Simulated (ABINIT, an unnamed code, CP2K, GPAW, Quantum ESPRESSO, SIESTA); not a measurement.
# One structure in several programs: Na₃Ca (P1, 4 atoms in the cell)

Self-consistent single point.

```
Na3Ca
1.0
    5.35463     0.00000     0.00000
    0.00000     5.35463     0.00000
    0.00000     0.00000     5.35463
Na Ca
3 1
Direct
  0.00451   0.49751   0.49936
  0.49938   0.00421   0.50437
  0.49663   0.49667   0.99444
  0.99947   0.00161   0.00183
```

All programs got the same cell, k-point mesh and kind of occupations (in the unnamed code's words: kpoints.mp_grid.grid = 4 4 4; scf.occupations.method = gaussian; scf.occupations.width = 0.272 eV); potentials, basis and cutoffs are each program's usual ones.

| code | model | pressure (GPa) | largest force (eV/Å) | k-points | cutoff |
|---|---|---|---|---|---|
| ABINIT | LDA (PW92), norm-conserving pseudopotentials (PseudoDojo nc-sr-04 LDA standard) | -0.96 | 0.041 | 36 | 44 Ha |
| SIESTA | LDA PW92, numerical atomic orbitals TZP, PseudoDojo LDA standard norm-conserving potentials (rewritten from UPF to PSML) | -0.45 | 0.061 | 44 | grid 400 Ry |
| Quantum ESPRESSO | LDA (PZ), GBRV 1.5 ultrasoft (LDA) pseudopotentials | -0.97 | 0.041 | 36 | 40 Ry |
| CP2K | LDA (Pade form), GPW, DZVP-MOLOPT-SR-GTH basis, GTH-PADE potentials (GTH_POTENTIALS) | -0.55 | – | 36 | grid 950 Ry |
| GPAW | LDA (Perdew-Wang 92), GPAW PAW datasets LDA (gpaw-data 1.0.1) | -0.94 | 0.041 | 36 | 850 eV |
| unnamed code | LDA (PW92), PAW files made with PBE | -0.96 | 0.041 | 36 | default |

Size of the force on each atom (eV/Å): Sizes of forces hide their directions.

| code | Na1 | Na2 | Na3 | Ca4 |
|---|---|---|---|---|
| ABINIT | 0.030 | 0.032 | 0.041 | 0.032 |
| SIESTA | 0.045 | 0.048 | 0.061 | 0.050 |
| Quantum ESPRESSO | 0.030 | 0.032 | 0.041 | 0.032 |
| GPAW | 0.030 | 0.032 | 0.041 | 0.033 |
| unnamed code | 0.030 | 0.032 | 0.041 | 0.032 |

A dash marks a value that a program does not give, or that is left out as unsure.

The spread over the programs that give each value: pressure within 0.52 GPa; largest force within 0.020 eV/Å.

The starting cell comes from a database of computed structures (which also holds hypothetical and non-ambient phases and stackings), without a prior relaxation at this level. Its atoms were displaced at random from the sites of space group no. 221.

Why do the programs differ, and what cannot be compared?

Differences of this kind can come from the potentials, where these differ, and from what each basis and cutoff leave unconverged. The valence holds different numbers of electrons (ABINIT 37, SIESTA 37, Quantum ESPRESSO 37, CP2K 37, GPAW 31, the unnamed code 37). The zero of total energies and Fermi levels follows the potentials and each program's conventions, so they are not compared here. SIESTA and CP2K use small atom-centred bases, whose incompleteness enters pressures, forces and empty levels differently from a plane-wave cutoff. The unnamed code's pressure is given at a fixed set of plane waves, as the other plane-wave codes print theirs. The same LDA comes in different parametrisations, which differ slightly. The programs reduce the same mesh by symmetry to different extents, which changes the work and not the result.

Left out of this page: Elk and FLEUR (not drawn, or without a comparable value).

Keys are those of the unnamed code.
